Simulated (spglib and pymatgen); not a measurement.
## RbNdSe2 in R-3m

Space group R-3m, hexagonal axes (No. 166); a = 4.3678 Å, b = 4.3678 Å, c = 23.9019 Å, α = 90.00°, β = 90.00°, γ = 120.00°

| atom | site | symmetry | x | y | z |
|---|---|---|---|---|---|
| Rb | 3a | -3m | 0.0000 | 0.0000 | 0.0000 |
| Nd | 3b | -3m | 0.0000 | 0.0000 | 0.5000 |
| Se | 6c | 3m | 0.0000 | 0.0000 | 0.2339 |

Task: Decompose the zone-centre vibrations into irreducible representations and say which are IR or Raman active.

Result: Point group -3m, 4 atoms in the primitive cell, 12 modes. Γ = A1g + Eg + 3A2u + 3Eu. Acoustic: A2u + Eu. IR active: 2A2u + 2Eu. Raman active: A1g + Eg. Silent: none. (Labels as in phonopy's character tables, standard setting.)

Coordinates from mp-10779 of the Materials Project (computed, not measured). By spglib and pymatgen, symprec 0.01 Å.
